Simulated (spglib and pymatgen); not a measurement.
Film: Lu(FeSi)2, I4/mmm (No. 139), a = b = 3.8410 Å, c = 9.7275 Å, α = β = γ = 90.00°.

Substrate: MgO, Fm-3m (No. 225), a = b = c = 4.1940 Å, α = β = γ = 90.00°; face (001).

Problem. Find a small coincidence cell for low-index faces of Lu(FeSi)2 on MgO (001), and its misfit.

Solution. Several could match; the one computed here: lattice matching after Zur and McGill, cells up to 250 Å², about 3 % in length and 1 % in angle, strain as put on the film; geometry alone, chemistry at the interface ignored.

```json
[
 {"film face": "(001)", "film meshes": "5", "substrate meshes": "8", "area (Å²)": "70.4", "side 1 (Å)": "8.39", "side 2 (Å)": "8.39", "angle (°)": "90.0", "strain 1 (%)": "-2.3", "strain 2 (%)": "-2.3"},
 {"film face": "(100)", "film meshes": "5", "substrate meshes": "21", "area (Å²)": "184.7", "side 1 (Å)": "12.23", "side 2 (Å)": "15.12", "angle (°)": "87.3", "strain 1 (%)": "-1.4", "strain 2 (%)": "+0.3"},
 {"film face": "(110)", "film meshes": "9", "substrate meshes": "27", "area (Å²)": "237.5", "side 1 (Å)": "15.12", "side 2 (Å)": "15.97", "angle (°)": "79.5", "strain 1 (%)": "+1.9", "strain 2 (%)": "-2.0"},
 {"film face": "(101)", "film meshes": "7", "substrate meshes": "16", "area (Å²)": "140.7", "side 1 (Å)": "10.69", "side 2 (Å)": "13.26", "angle (°)": "82.9", "strain 1 (%)": "-2.2", "strain 2 (%)": "+2.2"}
]
```

MgO: Coordinates from mp-1265 of the Materials Project (computed, not measured).

Structure: Materials Project mp-571098, relaxed with DFT. Analysis: spglib and pymatgen, 0.01 Å.
